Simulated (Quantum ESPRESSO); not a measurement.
## How far to go with the k-point mesh: GaN (P3m1, 4 atoms in the cell)

```yaml
crystal:
  lattice:
    - [3.18043, 0.00000, 0.00000]
    - [-1.59021, 2.75433, 0.00000]
    - [0.00000, 0.00000, 5.17443]
  atoms:
    - { symbol: Ga, position: [0.66667, 0.33333, 0.50966] }
    - { symbol: Ga, position: [0.33333, 0.66667, 0.00000] }
    - { symbol: N, position: [0.66667, 0.33333, 0.87700] }
    - { symbol: N, position: [0.33333, 0.66667, 0.37700] }
```

Method: PBEsol, GBRV 1.5 ultrasoft (PBESOL) pseudopotentials (plane waves; Quantum ESPRESSO).

Base settings: ecutwfc = 50 Ry; ecutrho = 250 Ry; occupations = smearing; smearing = fermi-dirac; degauss = 0.00147 Ry; potentials = {Ga: ga_pbesol_v1.4.uspp.F.UPF, N: n_pbesol_v1.2.uspp.F.UPF}; K_POINTS = automatic 5 5 2 0 0 0; conv_thr = 1e-11 Ry.

The second cell is the first with its lattice scaled by 0.98.

Only quantities that move along the ladder and can be compared are tabulated.

The count of work is k-points × plane waves × bands × iterations; it is no time. Core times come from one kind of shared machine, to one figure; runs under 30 s give none.

The starting cell has typed, rounded lattice constants, without a prior relaxation at this level. Its lattice was rescaled by up to half a per cent. One atom was moved a little off its site on purpose. In the base run, forces exceed 1 eV/Å.

```tsv
K_POINTS	free energy less the last step's (meV/atom)	energy of the compressed cell less the first (meV/atom)	pressure (GPa)	largest difference of a force vector from the last step's (eV/Å)	count of work / last	core time / last (rough)
automatic 2 2 1 0 0 0	307.85	27.54	-0.12	0.047	0.0051	–
automatic 3 3 2 0 0 0	77.27	33.08	1.14	0.019	0.015	–
automatic 4 4 2 0 0 0	17.18	31.89	0.89	0.008	0.020	–
automatic 4 4 3 0 0 0	17.37	32.15	0.95	0.004	0.023	–
automatic 5 5 2 0 0 0	4.35	31.93	0.89	0.006	0.028	–
automatic 5 5 3 0 0 0	4.95	32.09	0.93	0.002	0.031	–
automatic 6 6 3 0 0 0	1.96	32.11	0.94	0.001	0.048	–
automatic 6 6 4 0 0 0	1.21	32.11	0.95	0.000	0.066	0.1
automatic 7 7 4 0 0 0	0.39	32.16	0.96	0.000	0.077	0.1
automatic 8 8 4 0 0 0	0.15	32.20	0.96	0.000	0.097	0.2
automatic 9 9 5 0 0 0	0.07	32.21	0.97	0.000	0.14	0.2
automatic 11 11 6 0 0 0	0.01	32.23	0.97	0.000	0.23	0.3
automatic 14 14 8 0 0 0	0.00	32.23	0.97	0.000	0.47	0.6
automatic 17 17 9 0 0 0	0.00	32.23	0.97	0.000	0.73	0.6
automatic 19 19 10 0 0 0	0.00	32.23	0.97	0.000	1.0	1
```

Coarsest K_POINTS that holds the free energy within 0.5 meV/atom of the last step, with all finer ones: automatic 7 7 4 0 0 0, at 0.077 of the last step's count of work and about 0.1 of the last step's time; the step before is off by 1.2 meV/atom.

Coarsest K_POINTS that holds the energy of the compressed cell less the first within 0.2 meV/atom of the last step, with all finer ones: automatic 5 5 3 0 0 0, at 0.031 of the last step's count of work; the step before is off by 0.30 meV/atom.

Coarsest K_POINTS that holds the pressure within 0.2 GPa of the last step, with all finer ones: automatic 3 3 2 0 0 0, at 0.015 of the last step's count of work; the step before is off by 1.1 GPa.

The energy difference between the two cells stays within 1 meV/atom of the last step's from automatic 3 3 2 0 0 0 on, the total only from automatic 7 7 4 0 0 0 on: much of the error is common to both cells and cancels.

Two neighbours can agree and both be off: automatic 4 4 2 0 0 0 and automatic 4 4 3 0 0 0 differ by 0.19 meV/atom in the free energy, yet lie about 17 meV/atom from the last step.
